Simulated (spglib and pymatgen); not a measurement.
Space group P2₁/c (No. 14); a = 5.892 Å, b = 5.995 Å, c = 10.229 Å, α = 90.00°, β = 125.08°, γ = 90.00°

```
atom  site  symmetry       x       y       z
----  ----  --------  ------  ------  ------
Sr      4e         1  0.2391  0.4577  0.2501
Ca      2d        -1  0.5000  0.0000  0.5000
Sb      2a        -1  0.0000  0.0000  0.0000
O       4e         1  0.1381  0.2294  0.4499
O       4e         1  0.3174  0.0313  0.2306
O       4e         1  0.7701  0.1932  0.0419
```

### Question
How many optical modes are there at Γ, of which symmetry, and which show in IR and Raman spectra?

### Answer
Point group 2/m, 20 atoms in the primitive cell, 60 modes. Γ = 12Ag + 12Bg + 18Au + 18Bu. Acoustic: Au + 2Bu. IR active: 17Au + 16Bu. Raman active: 12Ag + 12Bg. Silent: none. (Labels as in phonopy's character tables, standard setting.)

Structure: Materials Project mp-1208881, relaxed with DFT. By spglib and pymatgen, symprec 0.01 Å.
